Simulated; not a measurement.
# Ba2Ge (model cell, started as cuprite): a soft mode frozen in, part 3 of 3

Which phase does Ba2Ge (model cell, started as cuprite) fall into along its unstable mode, and how much energy does it gain?

DFT PBEsol, scalar-relativistic, plane waves, PAW.

So far. Step 5 (Energy along the mode, all amplitudes (two of the runs …): The lowest of the steps tried is the last one, at 0.6 Å, 105 meV/atom below the parent; the bottom of the well need not coincide with a step. Step 7 (The new phase in its own primitive cell): The largest force component left is 0.30 meV/Å and the pressure is -0.001 GPa, within the tolerances set. The cell now holds 48.02 Å³/atom. The relaxed cell has a = 7.297, c = 5.412 Å (conventional setting).

The structure was built from a prototype and need not be the compound's stable phase.

## Step 8: Modes of the new phase, k-mesh 6×6×8

A relaxed structure may still be a saddle point, so its zone-centre modes are computed. No field response is asked, since the mesh shows no gap.

Contents of input.yaml:

```yaml
crystal:
  lattice:
    - [7.2966639263, 0.0, 0.0]
    - [0.0, 7.2966639263, 0.0]
    - [0.0, 0.0, 5.41192114]
  atoms:
    - { symbol: Ge, position: [0.0, 0.0, 0.5] }
    - { symbol: Ge, position: [0.5, 0.5, 0.0] }
    - { symbol: Ba, position: [0.1847261758, 0.1847261758, 0.0] }
    - { symbol: Ba, position: [0.6847261758, 0.3152738242, 0.5] }
    - { symbol: Ba, position: [0.3152738242, 0.6847261758, 0.5] }
    - { symbol: Ba, position: [0.8152738242, 0.8152738242, 0.0] }
kpoints:
  mp_grid: { grid: [6, 6, 8] }
hamiltonian:
  xc: pbesol
scf:
  occupations: { method: methfessel_paxton, width: 0.2 }
output:
  eigenvalues: true
phonons:
  method: dfpt
```

The run is started by

```bash
$ dft run input.yaml --threads 8 --pin off --max-ram 14336MiB --backend cpu --events-out ev --progress --plain --runs-dir out
```

Numbers of over 12 decimals in the logs are rounded to 6 here.

What it wrote:

```text
zone centre: on kpoints.mp_grid the ground state, and the responses unless they are solved on pairs of k-points, stand on 100 of the mesh's 288 k-points, reduced under 2 symmetry operations, with k and −k counted as one. Each operation leaves every solved displacement unchanged or reverses it
[...]
Crystal: 6 atoms, lattice volume = 288.138 Å³
Basis set: ecut = 420 eV, 5619 PW (Γ), exchange–correlation on 100×100×80 points (8 copies of the dense FFT grid, shifted against one another)
Bands: 41, of which v1, the nominal top of the filled ones, is band 34 counted from 1 (33 counted from 0)
Symmetry: 16 space group operations
k-points: 100 of 288 (irreducible under 2 space group operations, time reversal used)
[...]
SCF iter   1: F=—  HF=-31959.440172 eV  |F-HF|=—  |Δ(HF+E_count)|=         —  Δρ=2.11e-3  dr2=2.61e-2  ethr=1.77e-3  ⟨swp⟩=10.8  Hψ=19781  notcnv=0
[...]
SCF iter  12: F=-31959.433835 eV  HF=-31959.433835 eV  |F-HF|=1.46e-11  |Δ(HF+E_count)|=  1.09e-11  S|Δr|=    0.00e0  Δρ=2.95e-8  dr2=3.54e-12  ethr=1.00e-12  ⟨swp⟩=8.2  Hψ=20870  notcnv=0
SCF 1 converged in 12 iterations: F = -31959.433835 eV  dr2 = 3.54e-12
[...]
DFPT response loops at Γ: preconditioner auto → Kerker (q_TF=auto, 2.145 Å⁻¹) (partly filled bands, converged f_vac=0.000); β = 1.00, the filter's whole step (`scf.mixing.beta` (0.50) is not read by the response loops under this deck's `scf.mixing.preconditioner`; to damp them name `kerker` or `kerker_dos`, under which they read `scf.mixing.beta`, and type it under 1.00, their step now; both keys bind the ground state too); Broyden in place of MSR1
SCF converged after 12 iterations
[...]
Free energy (F): -31959.433835 eV
[...]
Internal energy: -31959.447885 eV  (E = F + TS)
E sigma→0 (E₀):  -31959.437347 eV
Entropy (-TS):   0.014051 eV (2.342 meV/atom)
Fermi energy:    5.949721 eV
[...]
--- Band table (eV; the first three rows and the last of 100) ---
  k-point 0: bands = [... 30 lower, 4.7204, 5.0728, 5.7829, 5.7829, 6.0313, 6.7025, 6.8826, 7.3536, ... 3 higher]
  k-point 1: bands = [... 30 lower, 4.5710, 5.4013, 5.7629, 5.7629, 5.9530, 6.6446, 6.8475, 7.2237, ... 3 higher]
  k-point 2: bands = [... 30 lower, 4.8734, 5.7144, 5.7144, 5.7277, 5.8817, 6.5193, 6.7681, 6.9850, ... 3 higher]
  k-point 99: bands = [... 30 lower, 5.1156, 5.1156, 5.7739, 5.7739, 6.8588, 6.8588, 6.9685, 6.9685, ... 3 higher]
--- Phonons (Γ-DFPT): 4 representative perturbations + reference, on 100 of 288 k-points (Σ response iterations 13) ---
  k mesh reduced under 2 symmetry operations, with k and −k counted as one. Each operation leaves every solved displacement unchanged or reverses it
  ASR residual: 3.020e-5 → 0.000e0 eV/Å²; symmetrization residual: 1.184e-5 eV/Å²
  ASR residual per site (eV/Å²): 2.16e-5 2.16e-5 3.02e-5 3.02e-5 3.02e-5 3.02e-5
[...]
non-analytic LO–TO correction: not included (Born effective charges unavailable; polar crystals: no LO–TO splitting at Γ)
```

It took 86 s on 8 threads of Arm Neoverse V2, shared host; peak memory 4.7 GiB.

This step gave:

- sum-rule residual before enforcement: 3.02e-5 eV/Å²
- point group: 4/mmm
- highest optical mode at the zone centre (no LO-TO term): 133.0 cm⁻¹
- lowest optical zone-centre mode: -16.79 cm⁻¹

Patterns of degenerate modes are one choice out of their space. Modes at Γ, with each element's share of the kinetic energy (negative means imaginary):

```csv
mode,frequency (cm⁻¹),symmetry,Ge %,Ba %
1,-16.8,B1g,0,100
2,0.0,acoustic,21,79
3,0.0,acoustic,21,79
4,0.0,acoustic,21,79
5,17.8,Eu,29,71
6,17.8,Eu,29,71
7,44.2,A2g,0,100
8,55.1,B1u,31,69
9,74.8,Eg,0,100
10,74.8,Eg,0,100
11,89.7,A1g,0,100
12,100.7,Eu,72,28
13,100.7,Eu,72,28
14,106.7,B2g,0,100
15,117.4,B1u,69,31
16,118.9,Eu,79,21
17,118.9,Eu,79,21
18,133.0,A2u,79,21
```

Displacements in mode 1 (-16.8 cm⁻¹), the largest set to 1:
```
Ge1  0.00  0.00  0.00
Ge2  0.00  0.00  0.00
Ba3  1.00 -1.00  0.00
Ba4  1.00  1.00  0.00
Ba5 -1.00 -1.00  0.00
Ba6 -1.00  1.00  0.00
```

Displacements in mode 6 (17.8 cm⁻¹), the largest set to 1:
```
Ge1 -1.00 -0.44  0.00
Ge2 -0.90  0.04  0.00
Ba3  0.09 -0.70  0.00
Ba4  0.41  0.81  0.00
Ba5  0.41  0.81  0.00
Ba6  0.09 -0.70  0.00
```

Before it was imposed, the acoustic sum rule was missed by 3.0e-5 eV/Å². Small misses are needed for a sound result but don't prove that mesh and cutoff are converged. The lowest optical mode is imaginary, 16.8i cm⁻¹, so the energy falls along it.

## Step 9: What came out

- unstable mode of the parent: q = (0, 0, 0), 62i cm⁻¹
- depth at the lowest point sampled: 105 meV/atom
- largest atomic shift at that point: 0.6 Å
- space group reached (within 0.01 Å): P4_2/mnm
- energy gained over the parent (first relaxation, on the mesh of the frozen mode): 461 meV/atom
- volume per atom, phase reached: 48.0 Å³
- lowest optical zone-centre mode, phase reached: -16.8 cm⁻¹
- highest optical mode at the zone centre (no LO-TO term), phase reached: 133 cm⁻¹

Along this mode the structure falls into P4_2/mnm, 461 meV/atom below the parent. At the parent's cell the well is 105.2 meV/atom deep on the steps tried, with its lowest point at a shift of 0.6 Å. That is the last step tried, so the steps alone don't bracket the bottom of the well. Relaxing atoms and cell changes the gain by +356.26 meV/atom against the lowest step (energies at zero smearing). Most of the total comes from this relaxation. The new phase still has an imaginary mode at the zone centre of its cell, so it is a saddle point on the way to a lower structure. Of the 6 patterns followed to their end from this parent, this one ends 145 meV/atom above the lowest, Fm-3m. Each path keeps the symmetry of its pattern, so a lower phase may lie along a pattern not tried. With no gap, or one that is small against the smearing, the frequencies hang on the k mesh and the smearing, most of all near Kohn anomalies. Spin-orbit coupling is left out, which can matter for the heavy elements here. The starting cell was built on a prototype and not taken from a measurement, so the phase need not exist.

[Logs are printed without paths, hosts, clocks, repeated set-up lines and the standing remarks that a program may print on its own settings, such as how far it seeks lower states.]

[Hosts, paths, dates, database ids (printed as entryN), source tags and the programs' standing remarks are cut or masked in the printed files.]
